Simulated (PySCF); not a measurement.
Gas-phase reaction: Sn(OH)2 + SnH2F2 → SnF2 + SnH2 + 2 OH

Computed with PySCF and rigid-rotor harmonic-oscillator thermochemistry at 1 bar. † marks an energy on the PBE0/def2-TZVP geometry and frequencies. CCSD(T) freezes the core. Open shells (unrestricted): OH (multiplicity 2, electronic degeneracy 4); the rest are closed-shell singlets. Spin-orbit splitting is ignored; it lowers the true energy and changes the entropy of OH. B3LYP is the form with VWN-RPA correlation. Sn: scalar-relativistic def2 core potential, no spin-orbit coupling. Sn(OH)2, SnH2F2, SnH2: computed as isolated molecules; such fragments, hydroxides, amides, oligomers or adducts are transient or little studied in the gas. CCSD(T) isn't extrapolated to the basis-set limit; its ΔH°(298 K) is 591.3 kJ in def2-SVP and 639.5 kJ in def2-TZVPP. The harmonic model lacks anharmonicity and excited electronic states, which grow with temperature; levels with a mode under 35 cm⁻¹ are left out. Internal rotation in Sn(OH)2 is treated as a harmonic vibration of one conformer, which makes the entropy rough.

ΔH° and ΔS° at 298 K: B3LYP/def2-TZVP† 602 kJ, 293 J/K; BLYP/def2-TZVP† 604 kJ, 293 J/K; CCSD(T)/def2-SVP† 591 kJ, 293 J/K; M06-2X/def2-TZVP† 680 kJ, 293 J/K; PBE0/def2-QZVP† 631 kJ, 293 J/K.

Problem. With the heat capacities included, give log10 K (1 bar) at 1000, 1400, 1600, 1800, 2500 K from B3LYP/def2-TZVP†, BLYP/def2-TZVP†, CCSD(T)/def2-SVP†, M06-2X/def2-TZVP†, PBE0/def2-QZVP†.

Solution. 
```tsv
T (K)	B3LYP/def2-TZVP†	BLYP/def2-TZVP†	CCSD(T)/def2-SVP†	M06-2X/def2-TZVP†	PBE0/def2-QZVP†
1000	-16.4	-16.5	-15.8	-20.4	-17.8
1400	-7.6	-7.6	-7.2	-10.5	-8.6
1600	-4.8	-4.9	-4.5	-7.4	-5.8
1800	-2.7	-2.8	-2.4	-5.0	-3.6
2500	1.9	1.8	2.1	0.2	1.3
```
